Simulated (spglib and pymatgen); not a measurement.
An unreduced description of a crystal follows.

```yaml
crystal:
  lattice:
    - [0.24217, 3.35678, 3.18347]
    - [0.16652, -2.58797, -0.65452]
    - [4.57598, -1.36317, 1.08928]
  atoms:
    - { symbol: Co, position: [0.06219, 0.79374, 0.02638] }
    - { symbol: Ir, position: [0.22886, 0.79374, 0.52638] }
```

Question: Find the space group, the conventional cell and the occupied Wyckoff positions.

Answer: Hexagonal, point group -6m2, Pearson symbol hP2; the primitive cell holds 2 atoms. Sites, in one of the equivalent choices of origin:

Space group P-6m2 (No. 187); a = b = 2.6746 Å, c = 4.1025 Å, α = β = 90.00°, γ = 120.00°

```json
[
 {"atom": "Co", "site": "1a", "symmetry": "-6m2", "x": "0.0000", "y": "0.0000", "z": "0.0000"},
 {"atom": "Ir", "site": "1f", "symmetry": "-6m2", "x": "0.6667", "y": "0.3333", "z": "0.5000"}
]
```

Structure: Materials Project mp-1226007, relaxed with DFT. (spglib and pymatgen; tolerance 0.01 Å.)
